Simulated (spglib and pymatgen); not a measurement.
PrMnCoGe2 in I-4m2

Space group I-4m2 (No. 119); a = 4.0782 Å, b = 4.0782 Å, c = 10.5742 Å, α = 90.00°, β = 90.00°, γ = 90.00°

| atom | site | symmetry | x | y | z |
|---|---|---|---|---|---|
| Pr | 2a | -4m2 | 0.0000 | 0.0000 | 0.0000 |
| Mn | 2d | -4m2 | 0.5000 | 0.0000 | 0.2500 |
| Co | 2c | -4m2 | 0.0000 | 0.5000 | 0.2500 |
| Ge | 4e | 2mm. | 0.0000 | 0.0000 | 0.3747 |

Task: How many optical modes are there at Γ, of which symmetry, and which show in IR and Raman spectra?

Result: Point group -42m, 5 atoms in the primitive cell, 15 modes. Γ = A1 + 4B2 + 5E. Acoustic: B2 + E. IR active: 3B2 + 4E. Raman active: A1 + 3B2 + 4E. Silent: none. (Labels as in phonopy's character tables, standard setting.)

Coordinates from mp-1219804 of the Materials Project (computed, not measured). Worked out with spglib and pymatgen to 0.01 Å.
